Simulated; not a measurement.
## Quick settings and what they miss: Ni₃Pt (P1, 4 atoms in the cell)

Self-consistent single point.

```xyz
4
Lattice="3.6246 0.0000 0.0000 0.0000 3.6246 0.0000 0.0000 0.0000 3.6246" Properties=species:S:1:pos:R:3 pbc="T T T"
Ni     1.8369    -0.0529     1.8239
Ni    -0.0416     1.7697     1.8661
Ni     1.8479     1.8134    -0.0454
Pt    -0.0186     0.0944    -0.0201
```
Moments meant for the start (each program seeds them in its own way; μB, in the order of the atoms Ni Ni Ni Pt): 2.0 2.0 2.0 1.0.

Method of the run: LDA (PW92), PAW files made with PBE (plane waves).

Base settings: basis.ecutwfc = 30.9 Ry; kpoints.mp_grid.grid = 7 7 7; hamiltonian.xc = lda; hamiltonian.pseudopotentials = {kind: paw} (the program's default PAW files); magnetization.spin_polarized = true; scf.occupations.method = methfessel_paxton; scf.occupations.width = 0.0037 Ry.

Tight run (finer mesh or higher cutoff; not a proven limit): basis.ecutwfc: 30.9 Ry → 43.4 Ry; kpoints.mp_grid.grid: 7 7 7 → 10 10 10; scf.convergence.dr2_threshold: default (1e-07 eV) → 1e-09 eV. It gave Fermi level (on the code's own zero) 19.31 eV; pressure -9.39 GPa; largest force (vector length) 1.732 eV/Å; size of the cell's spin moment 2.37 μB.

Quick runs, as changes from the base:
- A: the base itself
- B: basis.ecutwfc: 30.9 Ry → 15.4 Ry; kpoints.mp_grid.grid: 7 7 7 → 8 8 8; hamiltonian.xc: lda → pbesol [PBEsol]
- C: basis.ecutwfc: 30.9 Ry → 24.6 Ry; kpoints.mp_grid.grid: 7 7 7 → 2 2 2; scf.occupations.method: methfessel_paxton → gaussian; scf.occupations.width: 0.0037 Ry → 0.0147 Ry; scf.convergence.dr2_threshold: default (1e-07 eV) → 0.001 eV

Energies are extrapolated to zero smearing width, which holds to low order in the width alone.

Dashes: energy of B, another energy zero; time of C, under 30 s.

† marks runs with another functional, U, potentials or spin treatment: their distance from the tight run is not a convergence error alone.

The count of work is k-points × plane waves × bands × iterations; it is no time. Core times come from one kind of shared machine and are given to one figure; runs under 30 s give none.

Pressures in the table are the program's without its Pulay estimate, at a fixed set of plane waves; the tight run's value above holds the estimate.

The starting cell comes from a database of computed structures (which also holds hypothetical and non-ambient phases and stackings), without a prior relaxation at this level. Its atoms were displaced at random from the sites of space group no. 221. The magnetic order is the one reached from the typed start; others were not searched systematically. In the base run, with a pressure of about -10 GPa the cell is away from its equilibrium volume at this level. In the base run, forces exceed 1 eV/Å.

| run | energy less tight (meV/atom) | pressure less tight (GPa) | largest miss in a force vector (eV/Å) | size of the net moment less tight (μB/atom) | count of work / tight | core time / tight (rough) |
|---|---|---|---|---|---|---|
| A | -1.6 | -0.55 | 0.016 | -0.09 | 0.16 | 0.2 |
| B† | – | -703.57 | 2.120 | -0.04 | 0.099 | 0.2 |
| C | 114.2 | -12.07 | 0.143 | -0.31 | 0.0034 | – |

Among the runs at the tight run's level, the energy misses run from 1.6 to 114.2 meV/atom.

Left out of this page: 3 runs of the series outside the window shown, repeating another row's setting, or not comparable.

Keys are those of the program.
